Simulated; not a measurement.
# Decaying states in the gap of SrBeAg2S2F2

A new crystal, SrBeAg2S2F2: structure, gap and complex bands. It is built by putting Be for part of the Sr in the SrAgSF structure of space group P4/nmm, with the volume rescaled by atomic radii. The parent structure comes from the Materials Project.

Calculated with an electronic-structure code; PBE DFT, plane waves, PAW files, in the first sound run; inputs show where later runs differ.

The structure was built from a prototype and need not be the compound's stable phase.

## 1. Starting point

The structure is tetragonal, space group P4mm (No. 99). The conventional cell has a = 3.852 Å, b = 3.852 Å, c = 8.559 Å, α = 90.00°, β = 90.00°, γ = 90.00°. Nearest to Be lie 4 F at 2.34 Å. Nearest to Sr lie 4 F at 2.34 Å and 4 S at 3.02 Å. Nearest to Ag lie 4 S at 2.53 Å and 4 Ag at 2.72 Å. Nearest to S lie 4 Ag at 2.53 Å and 4 Sr at 3.02 Å. Nearest to S lie 4 Ag at 2.53 Å. F has 2 Sr at 2.34 Å and 2 Be at 2.34 Å nearest. It derives from SrAgSF. Be for part of the Sr in the SrAgSF structure of space group P4/nmm. Farther neighbours and most contacts between anions are not listed.

Structure file:

```cif
data_structure
_symmetry_space_group_name_H-M 'P 1'
_symmetry_Int_Tables_number 1
_cell_length_a 3.8516
_cell_length_b 3.8516
_cell_length_c 8.5589
_cell_angle_alpha 90.000
_cell_angle_beta 90.000
_cell_angle_gamma 90.000
_cell_volume 126.97
loop_
_atom_site_label
_atom_site_type_symbol
_atom_site_fract_x
_atom_site_fract_y
_atom_site_fract_z
_atom_site_occupancy
Be1 Be 0.00000 0.50000 0.84394 1
Sr2 Sr 0.50000 0.00000 0.15606 1
Ag3 Ag 0.50000 0.50000 0.50000 1
Ag4 Ag 0.00000 0.00000 0.50000 1
S5 S 0.00000 0.50000 0.30829 1
S6 S 0.50000 0.00000 0.69171 1
F7 F 0.50000 0.50000 0.00000 1
F8 F 0.00000 0.00000 0.00000 1
```

## 2. Relaxing the new crystal

The substituted atoms don't fit the parent's cell, so cell and atoms relax together. A small smearing keeps the run stable in case the gap closes on the way.

File input.yaml:

```yaml
crystal:
  lattice:
    - [3.8515728272, 0.0, 0.0]
    - [0.0, 3.8515728272, 0.0]
    - [0.0, 0.0, 8.558884801]
  atoms:
    - { symbol: Be, position: [0.0, 0.5, 0.843945] }
    - { symbol: Sr, position: [0.5, 0.0, 0.156055] }
    - { symbol: Ag, position: [0.5, 0.5, 0.5] }
    - { symbol: Ag, position: [0.0, 0.0, 0.5] }
    - { symbol: S, position: [0.0, 0.5, 0.308293] }
    - { symbol: S, position: [0.5, 0.0, 0.691707] }
    - { symbol: F, position: [0.5, 0.5, 0.0] }
    - { symbol: F, position: [0.0, 0.0, 0.0] }
kpoints:
  mp_grid: { grid: [6, 6, 4] }
scf:
  occupations: { method: gaussian, width: 0.03 }
hamiltonian:
  xc: pbe
output:
  forces: true
  stress: true
relax:
  f_tol: 0.02
  max_steps: 60
  cell: {}
```

Launch:

```
> dft run input.yaml --threads 2 --pin off --max-ram 4096MiB --backend cpu --events-out ev --progress --plain --runs-dir out
```

Then come: band edges; complex bands; band edges at another level, cutoff 1800 eV; complex bands at another level; A check of the settings. Settings of the main run: plane (100), cutoff 420 eV, 6×4×6 k-mesh, gap between the searched band edges 0.4248 eV.

**Question.** What will these runs give for the least decay constant at mid-gap, normal to (100)?

With PBE, the slowest decay at the wavevectors tried is κ = 0.172 Å⁻¹, normal to (100). Through such a film the transmission near mid-gap falls as exp(−2κd), a factor of ten every 6.7 Å. A free electron under a barrier of half the gap would need a mass of 0.53 mₑ to decay at this rate. The compound is made up by substitution; its stability against other phases and against distortions of the cell's symmetry was not tested.

| Quantity | Value |
| --- | --- |
| band gap | 0.425 eV |
| least decay constant at mid-gap, normal to (100) | 0.172 Å⁻¹ |

A semilocal functional narrows gaps, so real decay constants are likely larger.

Wall times in the study that this comes from, which may hold more runs than are used here (PBE, SrBeAg2S2F2, 8 atoms), all on 2 threads of AMD EPYC 9R45 (Zen 5), shared host:

| run | k-mesh | cutoff | wall time |
| --- | --- | --- | --- |
| cell relaxation | 6×6×4 | 420 eV | 98 s |
| SCF and bands | 6×6×4 | 420 eV | 16 s |
| SCF and transmission | 6×4×6 | 420 eV | 41 s |
| SCF and bands | 6×6×4 | 1800 eV | 2.3 min |
| SCF and transmission (altered settings) | 6×4×6 | 420 eV | 5.5 min |

[Logs are printed without paths, hosts, clocks, repeated set-up lines and the standing remarks that a program may print on its own settings, such as how far it seeks lower states.]

[Hosts, paths, dates, database ids (printed as entryN), source tags and the programs' standing remarks are cut or masked in the printed files.]

[New means built here by substitution; the compound itself may be known and measured.]
